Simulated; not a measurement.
This concerns the energy of the reaction as written. Reaction: cell B + 3 NH3 (gas) → cell A + 3/2 H2 (gas). Negative: the products are lower in energy.

Cell A: a slab of GaN (wurtzite, P6₃mc) cut along (0001), 47 atoms, hexagonal cell of 6.44 Å (35.9 Å²), symmetry P1 within 0.02 Å, 11.9 Å thick under 16 Å of vacuum, in-plane vectors held at the crystal's; planes from bottom to top: H3 | N4 | Ga4 | N4 | Ga4 | N4 | Ga4 | N4 | Ga4 | H8N4, its two faces unlike (dipole correction applied); added, foreign or displaced atoms, above the top plane and below the bottom plane: three times H bound to 1 N at 1.03 Å; eight times H bound to 1 N at 1.02 Å; partly filled levels (a metallic host or states in the gap) with PBE; spin state with PBE: net moment 0.6 μB a cell, k-point mesh 4×4×1.
```yaml
crystal:
  lattice:
    - [6.43675, 0.00000, 0.00000]
    - [3.21837, 5.57439, 0.00000]
    - [0.00000, 0.00000, 27.82680]
  atoms:
    - { symbol: N, position: [0.99736, 0.00322, 0.32528] }
    - { symbol: Ga, position: [0.16421, 0.17008, 0.34810] }
    - { symbol: N, position: [0.99736, 0.50379, 0.32528] }
    - { symbol: Ga, position: [0.17827, 0.66305, 0.34648] }
    - { symbol: N, position: [0.49792, 0.00322, 0.32528] }
    - { symbol: Ga, position: [0.65719, 0.18413, 0.34648] }
    - { symbol: N, position: [0.49755, 0.50342, 0.32315] }
    - { symbol: Ga, position: [0.65719, 0.66305, 0.34648] }
    - { symbol: N, position: [0.16416, 0.17015, 0.41769] }
    - { symbol: Ga, position: [0.99657, 0.00257, 0.44149] }
    - { symbol: N, position: [0.16287, 0.67079, 0.41756] }
    - { symbol: Ga, position: [0.99657, 0.50534, 0.44149] }
    - { symbol: N, position: [0.66480, 0.16886, 0.41755] }
    - { symbol: Ga, position: [0.49934, 0.00256, 0.44149] }
    - { symbol: N, position: [0.66480, 0.67079, 0.41755] }
    - { symbol: Ga, position: [0.49750, 0.50347, 0.44084] }
    - { symbol: N, position: [0.99729, 0.00387, 0.51201] }
    - { symbol: Ga, position: [0.16398, 0.17044, 0.53572] }
    - { symbol: N, position: [0.99729, 0.50366, 0.51201] }
    - { symbol: Ga, position: [0.16441, 0.67023, 0.53562] }
    - { symbol: N, position: [0.49710, 0.00384, 0.51202] }
    - { symbol: Ga, position: [0.66374, 0.17088, 0.53563] }
    - { symbol: N, position: [0.49722, 0.50378, 0.51174] }
    - { symbol: Ga, position: [0.66374, 0.67020, 0.53563] }
    - { symbol: N, position: [0.16317, 0.17223, 0.60622] }
    - { symbol: Ga, position: [0.99724, 0.00588, 0.63000] }
    - { symbol: N, position: [0.16318, 0.67223, 0.60616] }
    - { symbol: Ga, position: [0.99732, 0.50590, 0.63001] }
    - { symbol: N, position: [0.66308, 0.17232, 0.60617] }
    - { symbol: Ga, position: [0.49742, 0.00577, 0.62999] }
    - { symbol: N, position: [0.66313, 0.67214, 0.60617] }
    - { symbol: Ga, position: [0.49723, 0.50591, 0.63004] }
    - { symbol: H, position: [0.99925, 0.00508, 0.28842] }
    - { symbol: H, position: [0.99923, 0.50005, 0.28843] }
    - { symbol: H, position: [0.49416, 0.00509, 0.28842] }
    - { symbol: N, position: [0.01434, 0.00135, 0.69903] }
    - { symbol: H, position: [0.02671, 0.14128, 0.71317] }
    - { symbol: H, position: [0.87730, 0.99582, 0.71637] }
    - { symbol: N, position: [0.01469, 0.50132, 0.69903] }
    - { symbol: H, position: [0.02598, 0.64182, 0.71320] }
    - { symbol: H, position: [0.87836, 0.49457, 0.71640] }
    - { symbol: N, position: [0.51470, 0.00082, 0.69902] }
    - { symbol: H, position: [0.52576, 0.14132, 0.71325] }
    - { symbol: H, position: [0.37850, 0.99359, 0.71634] }
    - { symbol: N, position: [0.51388, 0.50122, 0.69907] }
    - { symbol: H, position: [0.52595, 0.64111, 0.71331] }
    - { symbol: H, position: [0.37678, 0.49531, 0.71630] }
```

Cell B: a slab of GaN (wurtzite, P6₃mc) cut along (0001), 38 atoms, hexagonal cell of 6.44 Å (35.9 Å²), symmetry P1 within 0.02 Å, 12.0 Å thick under 16 Å of vacuum, in-plane vectors held at the crystal's; planes from bottom to top: H3 | N4 | Ga4 | N4 | Ga4 | N4 | Ga4 | Ga4N4 | N | H2, its two faces unlike (dipole correction applied); added, foreign or displaced atoms, above the top plane and below the bottom plane: Ga bound to 3 N at 2.15–2.19 Å; three times H bound to 1 N at 1.03 Å; NH2 bound through N to 1 Ga at 1.87 Å; spin state with PBE: run without spin, k-point mesh 4×4×1.
```
CELL_PARAMETERS angstrom
      6.43675     0.00000     0.00000
      3.21837     5.57439     0.00000
      0.00000     0.00000    27.82680
ATOMIC_POSITIONS crystal
  N  0.99762 0.00311 0.32522
  Ga 0.16439 0.17031 0.34783
  N  0.99742 0.50404 0.32517
  Ga 0.17887 0.66271 0.34638
  N  0.49828 0.00309 0.32521
  Ga 0.65714 0.18463 0.34622
  N  0.49770 0.50369 0.32287
  Ga 0.65733 0.66282 0.34640
  N  0.16437 0.17035 0.41749
  Ga 0.99658 0.00302 0.44101
  N  0.16331 0.67024 0.41760
  Ga 0.99690 0.50467 0.44148
  N  0.66490 0.16901 0.41737
  Ga 0.49941 0.00294 0.44121
  N  0.66522 0.67049 0.41763
  Ga 0.49824 0.50284 0.44080
  N  0.99763 0.00413 0.51146
  Ga 0.16738 0.16506 0.53672
  N  0.99792 0.50254 0.51254
  Ga 0.16311 0.67345 0.53374
  N  0.49721 0.00438 0.51167
  Ga 0.66641 0.16557 0.53657
  N  0.49843 0.50270 0.51223
  Ga 0.66164 0.67494 0.53538
  N  0.16606 0.16720 0.60720
  Ga 0.99262 0.01370 0.63382
  N  0.16165 0.67558 0.60638
  Ga 0.99784 0.50098 0.61894
  N  0.66584 0.16717 0.60709
  Ga 0.49180 0.01559 0.64837
  N  0.66057 0.67758 0.60799
  Ga 0.50002 0.50088 0.61896
  H  0.99974 0.00439 0.28835
  H  0.99885 0.50091 0.28830
  H  0.49496 0.00422 0.28834
  N  0.01280 0.97423 0.70058
  H  0.11511 0.02895 0.71852
  H  0.85619 0.02725 0.71857
```

Reference: an isolated H2 molecule (singlet) in a box of 11 × 11 × 13 Å.

Reference: an isolated NH3 molecule (singlet) in a box of 13 × 12 × 12 Å.

All numbers come from an electronic-structure code, plane waves with PAW, the program's default PAW set, cutoff 420 eV, 500 eV for r2SCAN. The structures are at rest with PBE, within the held lattices; other levels are single points on them. HSE06 runs on coarser k-point meshes, mended by the PBE difference between the two meshes. Some cells are metallic or hold partly filled levels, where a hybrid on a coarse mesh is less sure. Neutral cells; Fermi-Dirac smearing of at most 0.05 eV in the solids, energies taken to zero width. The lattices are those relaxed with PBE, so at other levels the solids can be strained, which adds to the spread. Larger cells are relaxed from a start prepared with the learned potential CHGNet, on a coarser mesh till forces fall under 0.03 eV/Å, which some starts already meet. A dispersion term (D3(BJ), or D4 for r2SCAN) was computed beside these levels and is taken off wherever the name lacks it. The PAW files were made for PBE and serve at the other functionals too. Space groups of crystals are read within 0.01 Å. Nuclei at rest; no vibrational terms. The structures are the rest points that the relaxations reached, not proven lowest. No search over spin orders was made beyond those shown. Values are for these cell sizes. The state moves with the level: A has a net moment of 1.0 μB with r2SCAN and 0.6 μB with PBE. The state moves with the level: A is free of partly filled levels with HSE06 but metallic or partly filled with PBE; A has a net moment of 1.0 μB with HSE06 and 0.6 μB with PBE.

Q: Estimate the value that PBE returns for this input.

A: -0.84 eV, for cell B + 3 NH3 (gas) → cell A + 3/2 H2 (gas).

Q: What do the other levels give, and how wide is the spread?

A: 
| Method | value (eV) | less PBE |
|---|---|---|
| r2SCAN | -1.70 | -0.86 |
| HSE06 | -0.70 | 0.14 |

The levels shown span 1.00 eV, from r2SCAN (-1.70) to HSE06 (-0.70).
